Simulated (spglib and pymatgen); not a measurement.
# NdCdAu in P-62m

Space group P-62m (No. 189); a = b = 7.809 Å, c = 4.109 Å, α = β = 90.00°, γ = 120.00°

```csv
atom,site,symmetry,x,y,z
Nd,3f,m2m,0.0000,0.5928,0.0000
Cd,3g,m2m,0.7472,0.7472,0.5000
Au,2d,-6..,0.3333,0.6667,0.5000
Au,1a,-62m,0.0000,0.0000,0.0000
```

Problem. Generate every atomic position in the conventional cell.

Solution. 9 atoms, in fractional coordinates:

```csv
atom,x,y,z
Nd,0.0000,0.5928,0.0000
Nd,0.4072,0.4072,0.0000
Nd,0.5928,0.0000,0.0000
Cd,0.0000,0.2528,0.5000
Cd,0.2528,0.0000,0.5000
Cd,0.7472,0.7472,0.5000
Au,0.3333,0.6667,0.5000
Au,0.6667,0.3333,0.5000
Au,0.0000,0.0000,0.0000
```

Structure: Materials Project mp-1209833, relaxed with DFT. By spglib and pymatgen, symprec 0.01 Å.
